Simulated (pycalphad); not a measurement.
An equivalent pycalphad script:

```python
from pycalphad import Database, equilibrium, calculate, variables as v
import numpy as np
db = Database('COST507.tdb')
comps = ['MG', 'AL', 'CU', 'VA']
phases = ['ALCU_DELTA', 'ALCU_EPSILON', 'ALCU_ETA', 'ALCU_PRIME', 'ALCU_THETA', 'ALCU_ZETA', 'ALMG_BETA', 'ALMG_EPS', 'ALMG_GAMMA', 'BCC_A2', 'CUMG2', 'FCC_A1', 'GAMMA_D83', 'GAMMA_H', 'HCP_A3', 'LAVES_C15', 'LAVES_C36', 'LIQUID', 'QPHASE', 'SPHASE', 'TAU', 'VPHASE']
eq = equilibrium(db, comps, phases, {v.X('AL'): 0.016, v.X('CU'): 0.0311, v.T: np.arange(1050, 349, -20), v.P: 101325, v.N: 1}, output=['HM', 'SM'])
```

CALPHAD calculation (pycalphad, COST 507 light-alloy database (1999)), 1 atm. These are 1990s assessments: newer ones move some temperatures and phases. Phase fractions are per mole of atoms. Kinetics are ignored, which matters at the lower temperatures.

Results at three of the temperatures:

```
T = 670.00 K, P = 101325 Pa, N = 1 mol of atoms
G = -27718 J/mol, H = 8825 J/mol, S = 54.54 J/(mol K)  (SER reference)
chemical potentials (J/mol): Mg -26357, Al -54046, Cu -55868
phase             fraction      x(Mg)      x(Al)      x(Cu)
HCP_A3              0.9306     0.9990   0.000919   0.000115
LAVES_C15           0.0694     0.3348     0.2184     0.4469
```

```
T = 510.00 K, P = 101325 Pa, N = 1 mol of atoms
G = -19585 J/mol, H = 4309 J/mol, S = 46.85 J/(mol K)  (SER reference)
chemical potentials (J/mol): Mg -18254, Al -44256, Cu -47699
phase             fraction      x(Mg)      x(Al)      x(Cu)
HCP_A3              0.9296     0.9998   0.000169   6.11e-06
LAVES_C15           0.0704     0.3335     0.2250     0.4415
```

```
T = 370.00 K, P = 101325 Pa, N = 1 mol of atoms
G = -13595 J/mol, H = 597 J/mol, S = 38.36 J/(mol K)  (SER reference)
chemical potentials (J/mol): Mg -12291, Al -37635, Cu -41188
phase             fraction      x(Mg)      x(Al)      x(Cu)
HCP_A3              0.9294     1.0000   8.89e-06   6.76e-08
LAVES_C15           0.0706     0.3333     0.2264     0.4403
```

Changes of the phase set, refined by bisection:

```csv
T (K),phases above,phases below
888.9,LIQUID,HCP_A3 + LIQUID
796.2,HCP_A3 + LIQUID,HCP_A3 + LAVES_C15 + LIQUID
774.3,HCP_A3 + LAVES_C15 + LIQUID,HCP_A3 + LAVES_C15
```

Database names, with the compositions (at.%) that they take in these runs: LAVES_C15: Cu 43-45 Mg 33 Al 21-23. HCP_A3 is hcp.
